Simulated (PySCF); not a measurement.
Exercise with solution: chemical shift, span and skew from a shielding tensor

BClH4O2SSi, SMILES B(O)(O)S[SiH2]Cl. Atoms are numbered in the order given.

```xyz
10

Si     1.2751    -0.6854     0.3712
Cl     1.8478     0.1415    -1.4472
S     -0.2589     0.4699     1.3370
B     -1.6702     0.1696     0.1798
O     -2.8542     0.8190     0.3402
O     -1.5081    -0.7120    -0.8377
H      0.8538    -2.0849     0.1361
H      2.4371    -0.6160     1.2916
H     -2.8741     1.4464     1.0723
H     -2.2880    -0.7778    -1.4053
```

Geometry: B3LYP-D3(BJ)/def2-SVP. The structure was generated by enumeration, and PubChem lists no compound with its InChIKey, so it may never have been made. The values are those of a single conformer.

GIAO shieldings from PBE/pcSseg-1 (PySCF), non-relativistic, no solvent. The symmetric part of the tensor of Si1 has the principal values 256.0, 353.9, 383.9 ppm. The same nucleus in TMS has σ = 335.4 ppm at this level (PySCF, at its B3LYP-D3(BJ)/def2-TZVP geometry). Without spin–orbit terms, shifts of atoms bonded to Cl or Br come out too high.

Problem. Work out the isotropic shielding, the ²⁹Si shift against TMS, the span and the skew.

Solution. 
σ(iso) = (σ11 + σ22 + σ33)/3 = 331.3 ppm. δ = σ(ref) − σ(iso) = 335.4 − (331.3) = 4.1 ppm.
Span Ω = σ33 − σ11 = 127.9 ppm. Skew κ = 3(σ(iso) − σ22)/Ω = -0.53. Tumbling in solution averages the tensor to δ; in a static solid the shielding alone would spread this spin-1/2 line over Ω.
